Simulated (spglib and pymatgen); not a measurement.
BaTl$_{3}$ in P6₃/mmc

Space group P6₃/mmc (No. 194); a = 7.8222 Å, b = 7.8222 Å, c = 5.0839 Å, α = 90.00°, β = 90.00°, γ = 120.00°

| atom | site | symmetry | x | y | z |
|---|---|---|---|---|---|
| Ba | 2d | -6m2 | 0.6667 | 0.3333 | 0.2500 |
| Tl | 6h | mm2 | 0.1469 | 0.2937 | 0.2500 |

**Question.** How many optical modes are there at Γ, of which symmetry, and which show in IR and Raman spectra?

**Answer.** Point group 6/mmm, 8 atoms in the primitive cell, 24 modes. Γ = A1g + A2g + 2B1g + E1g + 3E2g + 2A2u + B1u + B2u + 3E1u + E2u. Acoustic: A2u + E1u. IR active: A2u + 2E1u. Raman active: A1g + E1g + 3E2g. Silent: A2g + 2B1g + B1u + B2u + E2u. (Labels as in phonopy's character tables, standard setting.)

Structure: Materials Project mp-984725, relaxed with DFT. Worked out with spglib and pymatgen to 0.01 Å.
